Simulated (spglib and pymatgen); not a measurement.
A powder of Ba₃InS₄Cl is tetragonal.

Simulated powder pattern, Mo Kα, λ = 0.71073 Å (kinematic, ideal powder, no thermal factors, no anomalous dispersion; the 18 strongest lines at most, above 1 %, up to 2θ = 45°):

```tsv
2θ (°)	I/Imax (%)
11.12	34
11.13	83
11.19	41
13.62	34
13.66	100
14.73	16
14.78	26
15.24	31
16.24	17
17.66	27
17.69	30
19.41	27
20.11	31
21.61	25
21.63	16
24.40	24
25.71	21
27.45	19
```

Question: Assign Miller indices and find the cell.

Answer: Centring I, a = b = 8.477 Å, c = 14.579 Å, α = β = γ = 90.00°. Lines: 11.12° (211), 11.13° (202), 11.19° (004), 13.62° (220), 13.66° (213), 14.73° (222), 14.78° (204), 15.24° (310), 16.24° (312), 17.66° (224), 17.69° (215), 19.41° (206), 20.11° (402), 21.61° (420), 21.63° (413), 24.40° (424), 25.71° (406), 27.45° (523). The structure behind the pattern has space group I4/mcm (No. 140); the lines alone need not fix it.

The structure is the DFT-relaxed one (GGA, GGA+U or r2SCAN) of Materials Project entry mp-1205371. (spglib and pymatgen; tolerance 0.01 Å.)
